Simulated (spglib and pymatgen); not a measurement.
**EuCuGe structure problem**

Space group Pnma (No. 62); a = 22.4792 Å, b = 4.5010 Å, c = 7.6376 Å, α = 90.00°, β = 90.00°, γ = 90.00°

```
atom  site  symmetry       x       y       z
----  ----  --------  ------  ------  ------
Eu      4c       .m.  0.0020  0.2500  0.7858
Eu      4c       .m.  0.1662  0.2500  0.7069
Eu      4c       .m.  0.1668  0.7500  0.2941
Cu      4c       .m.  0.0973  0.2500  0.0839
Cu      4c       .m.  0.2357  0.2500  0.0869
Cu      4c       .m.  0.4360  0.2500  0.0800
Ge      4c       .m.  0.2705  0.2500  0.4185
Ge      4c       .m.  0.0691  0.2500  0.4084
Ge      4c       .m.  0.3975  0.2500  0.4152
```

Primitive lattice vectors (Å):
```
22.4792   0.0000   0.0000
 0.0000   4.5010   0.0000
 0.0000   0.0000   7.6376
```

Problem. Compute the reciprocal basis b1, b2, b3 (a_i·b_j = 2π δ_ij).

Solution. rows in 1/Å:
```
0.2795  0.0000  0.0000
0.0000  1.3960  0.0000
0.0000  0.0000  0.8227
```

Zone volume 0.3210 Å⁻³.

Problem. How many irreducible k-points remain of a Γ-centred 2×10×6 mesh, with time reversal?

Solution. 48 of 120.

Coordinates from mp-1198564 of the Materials Project (computed, not measured). By spglib and pymatgen, symprec 0.01 Å.
